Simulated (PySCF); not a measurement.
Gas-phase reaction: Na₂ + NO ⇌ Na₂O + N

Computed with PySCF and rigid-rotor harmonic-oscillator thermochemistry at 1 bar. The comparison is the NASA 1993 polynomial table, which mixes measured and estimated data. After a fit of one offset per element over all species, the range-separated, M06-2X, PBE0/def2-QZVP and CCSD(T)/def2-TZVPP enthalpies, where run, lie to one side of the table for Na₂ (-22 kJ/mol), Na₂O (+27 kJ/mol): a fault of the table's entry, another state or a shared error of the levels is possible; this was not checked at source. † marks an energy on the PBE0/def2-TZVP geometry and frequencies; other levels use their own. MP2 and CCSD(T) freeze the core. 6-31G* has spherical d functions here. Open shells (unrestricted): NO (multiplicity 2), N (multiplicity 4); the rest are closed-shell singlets. Spin-orbit splitting is ignored; it lowers the true energy and changes the entropy of NO. B3LYP is the form with VWN-RPA correlation. For Na the outer core is correlated in a valence basis, which is rough. MP2 isn't extrapolated to the basis-set limit. CCSD(T) isn't extrapolated to the basis-set limit. The table's entry may be an old estimate for Na₂, Na₂O (not checked at source). Warning, large T1 diagnostic: Na₂O (CCSD(T)/def2-SVP†, CCSD(T)/def2-TZVPP†).

```
level                ΔH°(298 K), kJ
-------------------  --------------
table                         197.9
B3LYP/def2-TZVP†              255.8
CCSD(T)/def2-SVP†             223.5
CCSD(T)/def2-TZVPP†               …
HF/6-31G*                     146.3
HF/def2-TZVP†                     …
M06-2X/def2-TZVP†                 …
MP2/def2-SVP†                 183.0
PBE0/def2-QZVP†                   …
PBE0/def2-TZVP                273.1
ωB97X-V/def2-TZVP†            258.4
```

Some entries are withheld; supply them.


- CCSD(T)/def2-TZVPP†, ΔH°(298 K), kJ: 224.2
- HF/def2-TZVP†, ΔH°(298 K), kJ: 138.9
- M06-2X/def2-TZVP†, ΔH°(298 K), kJ: 247.3
- PBE0/def2-QZVP†, ΔH°(298 K), kJ: 274.1
